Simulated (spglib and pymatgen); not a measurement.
Space group P-62m (No. 189); a = b = 7.678 Å, c = 4.167 Å, α = β = 90.00°, γ = 120.00°

```tsv
atom	site	symmetry	x	y	z
Ce	3f	m2m	0.0000	0.5792	0.0000
Mg	3g	m2m	0.7617	0.7617	0.5000
Cu	2d	-6..	0.3333	0.6667	0.5000
Cu	1a	-62m	0.0000	0.0000	0.0000
```

Problem. Compute the powder pattern for Co Kα radiation (λ = 1.79026 Å).

Solution. Simulated powder pattern, Co Kα, λ = 1.79026 Å (kinematic, ideal powder, no thermal factors, no anomalous dispersion; the 30 strongest lines at most, above 1 %, up to 2θ = 90°):

| 2θ (°) | I/Imax (%) | hkl |
|---|---|---|
| 15.47 | 13 | (1 0 -1 0) |
| 24.81 | 19 | (0001) |
| 26.97 | 27 | (1 1 -2 0) |
| 31.24 | 33 | (2 0 -2 0) |
| 36.97 | 82 | (1 1 -2 1) |
| 40.29 | 100 | (2 0 -2 1) |
| 41.73 | 29 | (2 1 -3 0) |
| 47.64 | 18 | (3 0 -3 0) |
| 49.15 | 17 | (2 1 -3 1) |
| 50.89 | 20 | (0002) |
| 53.52 | 1.2 | (1 0 -1 2) |
| 55.59 | 8.7 | (2 2 -4 0) |
| 58.07 | 22 | (3 1 -4 0) |
| 58.53 | 6.7 | (1 1 -2 2) |
| 60.93 | 10 | (2 0 -2 2) |
| 61.78 | 1.5 | (2 2 -4 1) |
| 64.11 | 30 | (3 1 -4 1) |
| 67.85 | 14 | (2 1 -3 2) |
| 71.85 | 2.2 | (3 2 -5 0) |
| 72.26 | 10 | (3 0 -3 2) |
| 76.17 | 3.7 | (4 1 -5 0) |
| 77.34 | 18 | (3 2 -5 1) |
| 78.70 | 6.3 | (2 2 -4 2) |
| 80.81 | 18 | (3 1 -4 2) |
| 81.57 | 6.8 | (4 1 -5 1) |
| 84.61 | 4.9 | (5 0 -5 0) |
| 86.53 | 7.7 | (1 1 -2 3) |
| 88.61 | 11 | (2 0 -2 3) |
| 88.77 | 3.6 | (3 3 -6 0) |
| 89.90 | 11 | (5 0 -5 1) |

Structure: Materials Project mp-1205969, relaxed with DFT. Worked out with spglib and pymatgen to 0.01 Å.
